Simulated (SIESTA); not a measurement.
SIESTA 5.4.2, DFT, PBE, numerical atomic orbitals DZP, PseudoDojo PBE standard norm-conserving (rewritten from UPF to PSML): ScPS4, long cell, atoms displaced (from the phase in space group 2, mp-6999) (P8S32Sc8), 48 atoms. Basis and mesh were picked for this test and aren't claimed converged.

* **cell**: 6.25, 6.53, 27.79 Å; 86.4, 88.4, 81.2°
* **distance to the nearest atom**: 1.96 to 2.60 Å
* **task**: scf
* **k mesh**: 4×4×1
* **PAO.BasisSize**: DZP
* **PAO.EnergyShift**: 0.01 Ry
* **MeshCutoff**: 300 Ry
* **ElectronicTemperature**: 300 K
* **MaxSCFIterations**: 200
* **SCF.Mixer.Method**: Pulay
* **SCF.DM.Tolerance**: 0.0001
* **Diag.ParallelOverK**: true
* **SolutionMethod**: diagon (default)
* **Diag.Algorithm**: Divide-and-Conquer (default)
* **SCF.H.Tolerance**: 0.001 eV (default)
* **k-points**: 11
* **basis orbitals**: 672
* **electrons**: 320
* **real-space mesh**: 72×72×300

Settings of this run: SCF.Mixer.Weight = 0.02, SCF.Mixer.History = 6, SCF.Mixer.Variant = stable, SCF.Mix.First = true, SCF.Mix = Hamiltonian; 2 ranks.

```
iteration   FreeEng (eV)     dDmax  dHmax (eV)
---------  -------------  --------  ----------
1          -21631.277858  1.669321    8.502654
2          -21633.214888  0.007453    7.997910
3          -21647.020236  0.127804    1.331769
4          -21647.387798  0.013666    0.890596
5          -21648.311810  0.022389    0.429427
6          -21648.341079  0.011753    0.475058
7          -21648.510745  0.009566    0.229321
8          -21648.539313  0.008622    0.292125
9          -21648.565459  0.006933    0.099257
10         -21648.568138  0.003808    0.048278
11         -21648.568979  0.000879    0.020375
12         -21648.569054  0.000119    0.019546
13         -21648.569267  0.000399    0.013121
14         -21648.569349  0.000210    0.009621
15         -21648.569378  0.000084    0.008981
16         -21648.569463  0.000432    0.006578
17         -21648.569470  0.000026    0.006391
18         -21648.569509  0.000180    0.005347
19         -21648.569516  0.000046    0.005073
20         -21648.569530  0.000088    0.003926
21         -21648.569540  0.000106    0.002064
22         -21648.569541  0.000018    0.001973
23         -21648.569543  0.000122    0.001520
24         -21648.569544  0.000054    0.001496
25         -21648.569545  0.000033    0.001395
26         -21648.569545  0.000067    0.001089
27         -21648.569545  0.000012    0.001114
28         -21648.569545  0.000075    0.000599
```

It converged after 28 SCF iterations.

Question: The cycle is slow. Which setting should be changed?

Answer: This is not unique; one that fits is SCF.Mixer.Weight = 0.25 (12 SCF iterations) or SCF.Mixer.Weight = 0.35 (13 SCF iterations), all else kept. The first change moves the result by: energy equal as printed, forces (largest component) 0.39 meV/Å, pressure under 0.001 GPa. Counts are of single runs.
